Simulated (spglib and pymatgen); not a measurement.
HoAl2 in Fd-3m

Space group Fd-3m, origin choice 1 (No. 227); a = b = c = 7.803 Å, α = β = γ = 90.00°

```tsv
atom	site	symmetry	x	y	z
Ho	8a	-43m	0.0000	0.0000	0.0000
Al	16d	.-3m	0.6250	0.6250	0.6250
```

**Question.** What layers does a cut along (110) meet, and what is the surface unit cell?

**Answer.** Surface mesh 5.518 Å × 7.803 Å, angle 90.0°, area 43.05 Å². The stacking repeats (up to a lateral shift) every 2.759 Å. Layers (atoms within 0.1 Å grouped), per mesh:

```
layer  height (Å)    atoms  gap to next (Å)
-----  ----------  -------  ---------------
1            0.00      Al2             1.38
2            1.38  Ho2 Al2             1.38
```

Coordinates from mp-391 of the Materials Project (computed, not measured). Analysis: spglib and pymatgen, 0.01 Å.
